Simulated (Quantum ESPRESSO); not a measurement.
**Convergence study of the k-point mesh for PbS (I4mm, 2 atoms in the cell)**

```yaml
crystal:
  lattice:
    - [0.00000, 2.95515, 2.95515]
    - [2.95515, 0.00000, 2.95515]
    - [2.95515, 2.95515, 0.00000]
  atoms:
    - { symbol: Pb, position: [0.00846, 0.00846, 0.99154] }
    - { symbol: S, position: [0.50000, 0.50000, 0.50000] }
```

Method of the run: PBEsol, PseudoDojo standard norm-conserving (PBESOL) pseudopotentials (plane waves; Quantum ESPRESSO 7.5).

Base settings: ecutwfc = 65 Ry; occupations = smearing; smearing = fd; degauss = 0.00147 Ry; potentials = {Pb: Pb.upf, S: S.upf}; K_POINTS = automatic 7 7 7 0 0 0; conv_thr = 1e-10 Ry; mixing_beta = 0.7.

The second cell is the first with its lattice scaled by 0.98.

Only quantities that move along the ladder and can be compared are tabulated.

The count of work is k-points × plane waves × bands × iterations; it is no time. Core times come from one kind of shared machine, to one figure; runs under 30 s give none.

The starting cell has typed, rounded lattice constants, without a prior relaxation at this level. Its lattice was rescaled by up to half a per cent. One atom was moved a little off its site on purpose.

```csv
K_POINTS,free energy less the last step's (meV/atom),energy of the compressed cell less the first (meV/atom),pressure (GPa),largest difference of a force vector from the last step's (eV/Å),count of work / last,core time / last (rough)
automatic 2 2 2 0 0 0,712.01,43.02,5.47,0.908,0.0095,–
automatic 3 3 3 0 0 0,-64.05,3.22,-1.45,0.017,0.011,–
automatic 4 4 4 0 0 0,5.49,12.79,-0.30,0.091,0.021,–
automatic 5 5 5 0 0 0,-8.05,12.85,-0.52,0.006,0.029,–
automatic 6 6 6 0 0 0,-1.68,14.07,-0.34,0.021,0.049,–
automatic 7 7 7 0 0 0,-1.62,14.70,-0.35,0.001,0.065,–
automatic 9 9 9 0 0 0,-0.49,15.25,-0.30,0.000,0.14,0.1
automatic 11 11 11 0 0 0,-0.17,15.48,-0.29,0.000,0.21,0.2
automatic 14 14 14 0 0 0,0.00,15.66,-0.27,0.001,0.44,0.4
automatic 17 17 17 0 0 0,-0.01,15.67,-0.27,0.000,0.74,0.6
automatic 19 19 19 0 0 0,0.00,15.68,-0.27,0.000,1.0,1
```

Coarsest K_POINTS that holds the free energy within 2 meV/atom of the last step, with all finer ones: automatic 6 6 6 0 0 0, at 0.049 of the last step's count of work; the step before is off by 8.0 meV/atom.

Coarsest K_POINTS that holds the pressure within 0.5 GPa of the last step, with all finer ones: automatic 4 4 4 0 0 0, at 0.021 of the last step's count of work; the step before is off by 1.2 GPa.

Coarsest K_POINTS that holds the forces within 0.005 eV/Å of the last step, with all finer ones: automatic 7 7 7 0 0 0, at 0.065 of the last step's count of work; the step before is off by 0.021 eV/Å.

The energy difference between the two cells stays within 1 meV/atom of the last step's from automatic 7 7 7 0 0 0 on, the total only from automatic 9 9 9 0 0 0 on: much of the error is common to both cells and cancels.

Two neighbours can agree and both be off: automatic 4 4 4 0 0 0 and automatic 5 5 5 0 0 0 differ by 0.07 meV/atom in the energy of the compressed cell less the first, yet lie about 2.8 meV/atom from the last step.
